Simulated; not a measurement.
Seven cases of bond dissociation energy of first-row species (electronic energies, kcal/mol); geometries: B3LYP-D3(BJ)/def2-TZVP. The cases were drawn at random from those of this class that have a high level and all functionals, leaving out states under which another spin lies or may lie. Left out are anions, K, Ca, elements past Kr, ionisation of Li, Na and Mg, pi-pi* triplets of linear molecules and other triplets made from a closed-shell parent. Runs that doubt their state, and full CI more than 15 mEh from coupled cluster, are set aside; a case stays where another high level and all functionals remain. AFQMC serves as high level only in triple zeta or larger, with a steady walk, a bar under 0.8 kcal/mol and agreement with other high levels or trials where they ran; where none ran, an unstable determinant or (outside 3d species) a high T1 diagnostic also bars it, so strongly correlated cases are thinned. No case was kept or dropped by the size of a functional's miss. High levels with a bar over 0.5 kcal/mol are left out too, and the seventh case lies inside the range of the six. Affinities count positive where energy is released, gaps as the second state minus the first. r2SCAN is by the program in def2-TZVPD. High levels: P = CCSD(T)/CBS(cc-pVTZ,cc-pVQZ) + [CCSDT(Q) - CCSD(T)]/cc-pVDZ + core + X2C. UHF or UKS for unpaired electrons; spin-orbit terms are left out. CBS(X,Y): correlation extrapolated as X^-3, Hartree-Fock from the larger set. A bracket is a step between two methods taken in the basis named. Functionals run without relativity, which enters their misses. '+ core + X2C': CCSD(T) terms for core correlation (cc-pwCVTZ) and scalar relativity (cc-pVTZ-DK). Where a partner has so few electrons that a lower coupled-cluster level is exact, that level stands in. The UHF reference of C3H3 (C#C[CH2], doublet) is spin-contaminated (<S^2> up to 0.21 over the pure value in the sets run). The UHF reference of CN ([C]#N, doublet) is spin-contaminated (<S^2> up to 0.37 over the pure value in the sets run). The UHF reference of C3H5 ([CH2]C=C, doublet) is spin-contaminated (<S^2> up to 0.20 over the pure value in the sets run). The UHF reference of C2H4NO ([CH2]C(N)=O, doublet) is spin-contaminated (<S^2> up to 0.05 over the pure value in the sets run).

```tsv
case	r2SCAN	level	high level
CF4 (tetrafluoromethane, SMILES FC(F)(F)F) → CF3 (SMILES F[C](F)F, doublet) + F (doublet)	127.6	P	133.1
H3BO3 (SMILES OB(O)O) → H2BO3 (SMILES [O]B(O)O, doublet) + H (doublet)	120.5	P	126.8
C3H4O (SMILES C#CCO) → C3H3 (SMILES [CH2]C#C, doublet) + HO (SMILES [OH], doublet)	76.9	P	86.9
C3H8 (propane, SMILES CCC) → C2H5 (SMILES [CH2]C, doublet) + CH3 (SMILES [CH3], doublet)	86.5	P	96.1
C4H5N (cyclopropanecarbonitrile, SMILES C1(CC1)C#N) → CN (SMILES [C]#N, doublet) + C3H5 (SMILES [CH]1CC1, doublet)	129.9	P	134.5
C4H5N (SMILES C=CCC#N) → C3H5 (SMILES [CH2]C=C, doublet) + CN (SMILES [C]#N, doublet)	103.1	P	109.6
C2H5NO (SMILES CC(N)=O) → C2H4NO (SMILES [CH2]C(N)=O, doublet) + H (doublet)	100.0	P	withheld
```

Q: Fit a straight line from r2SCAN to the high level over the first six rows by least squares, predict the seventh, and compare with the calculation.

A: Means: r2SCAN 107.42, high level 114.50. Sxx = 2471.45, Sxy = 2234.28, slope 0.9040, intercept +17.40 kcal/mol; residual standard deviation 0.7 kcal/mol. Seventh row: 0.9040·(100.0) +17.40 = 107.8 kcal/mol. The calculation gave 106.1 kcal/mol: the line differs from it by +1.7, r2SCAN itself by -6.1.
